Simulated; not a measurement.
Cartesian coordinates (Å):
```xyz
5

F     -0.7097     1.3688    -0.4005
Si    -0.0718    -0.0022     0.0079
F     -0.6866    -1.1254    -0.8944
F     -0.4472    -0.3009     1.4991
Cl     1.9152     0.0597    -0.2121
```
Charge 0, spin multiplicity 1.

The numbers are results of frozen-core CCSD(T)/cc-pVTZ // PBE0-D3(BJ)/def2-TZVP, not measurements.

| Quantity | Result |
|---|---|
| HF energy | -1047.17105 Ha |
| MP2 correlation energy | -1.04532 Ha |

Question: Estimate the CCSD correlation energy, the (T) correction, the total energy and the T1 diagnostic.

Answer: 
- CCSD correlation energy: -1.05918 Ha
- (T) correction: -0.03329 Ha
- CCSD(T) total energy: -1048.26353 Ha
- T1 diagnostic: 0.011
